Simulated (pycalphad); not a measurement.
# Effect of Ta content in Ti-Ta

Computed with pycalphad from the COST 507 light-alloy database (1999), at 1 atm. The data set is of 1999 and partly superseded. Phase fractions are per mole of atoms. Diffusion is slow at the low end, where real alloys seldom reach equilibrium.

```json
[
 {"alloy": "Ti-40.45Ta (at.%)", "liquidus (K)": "2405", "first solid": "bcc", "solidus (K)": "2247", "phases at 600 K": "hcp 0.55, bcc 0.45"},
 {"alloy": "Ti-60.68Ta (at.%)", "liquidus (K)": "2674", "first solid": "bcc", "solidus (K)": "2450", "phases at 600 K": "bcc 0.68, hcp 0.32"},
 {"alloy": "Ti-80.9Ta (at.%)", "liquidus (K)": "2985", "first solid": "bcc", "solidus (K)": "2763", "phases at 600 K": "bcc 0.90, hcp 0.10"}
]
```
